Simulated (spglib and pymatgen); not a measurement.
Cs3YF6 in Fm-3m

Space group Fm-3m (No. 225); a = b = c = 9.9112 Å, α = β = γ = 90.00°

```json
[
 {"atom": "Cs", "site": "8c", "symmetry": "-43m", "x": "0.2500", "y": "0.2500", "z": "0.2500"},
 {"atom": "Cs", "site": "4b", "symmetry": "m-3m", "x": "0.5000", "y": "0.5000", "z": "0.5000"},
 {"atom": "Y", "site": "4a", "symmetry": "m-3m", "x": "0.0000", "y": "0.0000", "z": "0.0000"},
 {"atom": "F", "site": "24e", "symmetry": "4m.m", "x": "0.0000", "y": "0.0000", "z": "0.2182"}
]
```

### Question
What layers does a cut along (111) meet, and what is the surface unit cell?

### Answer
Surface mesh 7.008 Å × 7.008 Å, angle 120.0°, area 42.54 Å². The stacking repeats (up to a lateral shift) every 5.722 Å. Layers (atoms within 0.1 Å grouped), per mesh:

| layer | height (Å) | atoms | formal charge | gap to next (Å) |
|---|---|---|---|---|
| 1 | 0.00 | Cs | +1 | 1.43 |
| 2 | 1.43 | Cs | +1 | 0.18 |
| 3 | 1.61 | F3 | -3 | 1.25 |
| 4 | 2.86 | Y | +3 | 1.25 |
| 5 | 4.11 | F3 | -3 | 0.18 |
| 6 | 4.29 | Cs | +1 | 1.43 |

With formal charges Cs +1, Y +3, F -1: every repeat unit of whole layers carries a dipole, Tasker type III (polar); the ideal cut needs charge compensation.

Structure: Materials Project mp-1113151, relaxed with DFT. (spglib and pymatgen; tolerance 0.01 Å.)
